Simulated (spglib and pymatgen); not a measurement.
An unreduced description of a crystal follows.

```cif
data_AlY3
_chemical_formula_sum 'Al1 Y3'
_space_group_name_H-M_alt 'P 1'
_space_group_IT_number 1
_cell_length_a 6.77834
_cell_length_b 4.79302
_cell_length_c 6.77834
_cell_angle_alpha 45.000
_cell_angle_beta 120.000
_cell_angle_gamma 135.000
loop_
_space_group_symop_operation_xyz
  'x, y, z'
loop_
_atom_site_label
_atom_site_type_symbol
_atom_site_fract_x
_atom_site_fract_y
_atom_site_fract_z
_atom_site_occupancy
Al1 Al 0.39070 0.78958 0.80059 1
Y1 Y 0.39070 0.78958 0.30059 1
Y2 Y 0.89070 0.78958 0.80059 1
Y3 Y 0.89070 0.78958 0.30059 1
```

Q: Determine the space group and list the independent atoms.

A: Cubic, point group m-3m, Pearson symbol cP4, Cu3Au type structure; the primitive cell holds 4 atoms. Sites, in one of the equivalent choices of origin:

Space group Pm-3m (No. 221); a = 4.793 Å, b = 4.793 Å, c = 4.793 Å, α = 90.00°, β = 90.00°, γ = 90.00°

```tsv
atom	site	symmetry	x	y	z
Y	3c	4/mm.m	0.0000	0.5000	0.5000
Al	1a	m-3m	0.0000	0.0000	0.0000
```

Coordinates from mp-30338 of the Materials Project (computed, not measured). Worked out with spglib and pymatgen to 0.01 Å.
